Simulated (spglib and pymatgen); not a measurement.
Space group R3m, hexagonal axes (No. 160); a = b = 4.550 Å, c = 22.241 Å, α = β = 90.00°, γ = 120.00°

```
atom  site  symmetry       x       y       z
----  ----  --------  ------  ------  ------
Zn      3a        3m  0.0000  0.0000  0.5004
Hg      3a        3m  0.0000  0.0000  0.9991
Te      3a        3m  0.0000  0.0000  0.8700
Te      3a        3m  0.0000  0.0000  0.3805
```

**Question.** Decompose the zone-centre vibrations into irreducible representations and say which are IR or Raman active.

**Answer.** Point group 3m, 4 atoms in the primitive cell, 12 modes. Γ = 4A1 + 4E. Acoustic: A1 + E. IR active: 3A1 + 3E. Raman active: 3A1 + 3E. Silent: none. (Labels as in phonopy's character tables, standard setting.)

**Question.** Can this crystal be polar, piezoelectric or chiral, and how many independent tensor components has it?

**Answer.** 
```
Quantity                                                                                               Value
------------------------  ----------------------------------------------------------------------------------
Point group                                                                                               3m
Centre of inversion                                                                                       no
Chiral (Sohncke) group                                                                                    no
Spontaneous polarisation                                                               allowed, components z
Dielectric tensor                                                      2 independent; non-zero ε11, ε22, ε33
Piezoelectric tensor                          4 independent; non-zero d15, d16, d21, d22, d24, d31, d32, d33
Elastic tensor            6 independent; non-zero C11, C12, C13, C14, C22, C23, C24, C33, C44, C55, C56, C66
```

(Cartesian frame: a along x, b in the xy plane; Voigt indices.)

Structure: Materials Project mp-1215476, relaxed with DFT. Worked out with spglib and pymatgen to 0.01 Å.
